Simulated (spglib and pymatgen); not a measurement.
Space group C2/m (No. 12); a = 7.9726 Å, b = 5.2340 Å, c = 7.2179 Å, α = 90.00°, β = 92.84°, γ = 90.00°

| atom | site | symmetry | x | y | z |
|---|---|---|---|---|---|
| Na | 2c | 2/m | 0.5000 | 0.5000 | 0.5000 |
| Rh | 2a | 2/m | 0.0000 | 0.0000 | 0.0000 |
| S | 4i | m | 0.3663 | 0.0000 | 0.2153 |
| O | 4i | m | 0.2835 | 0.0000 | 0.3893 |
| O | 8j | 1 | 0.4792 | 0.2344 | 0.2110 |
| O | 4i | m | 0.2563 | 0.0000 | 0.0422 |

Question: Generate every atomic position in the conventional cell.

Answer: 24 atoms, in fractional coordinates:

```csv
atom,x,y,z
Na,0.0000,0.0000,0.5000
Na,0.5000,0.5000,0.5000
Rh,0.0000,0.0000,0.0000
Rh,0.5000,0.5000,0.0000
S,0.1337,0.5000,0.7847
S,0.3663,0.0000,0.2153
S,0.6337,0.0000,0.7847
S,0.8663,0.5000,0.2153
O,0.2165,0.5000,0.6107
O,0.2835,0.0000,0.3893
O,0.7165,0.0000,0.6107
O,0.7835,0.5000,0.3893
O,0.0208,0.2656,0.7890
O,0.0208,0.7344,0.7890
O,0.4792,0.2344,0.2110
O,0.4792,0.7656,0.2110
O,0.5208,0.2344,0.7890
O,0.5208,0.7656,0.7890
O,0.9792,0.2656,0.2110
O,0.9792,0.7344,0.2110
O,0.2437,0.5000,0.9578
O,0.2563,0.0000,0.0422
O,0.7437,0.0000,0.9578
O,0.7563,0.5000,0.0422
```

Structure: Materials Project mp-1210084, relaxed with DFT. Analysis: spglib and pymatgen, 0.01 Å.
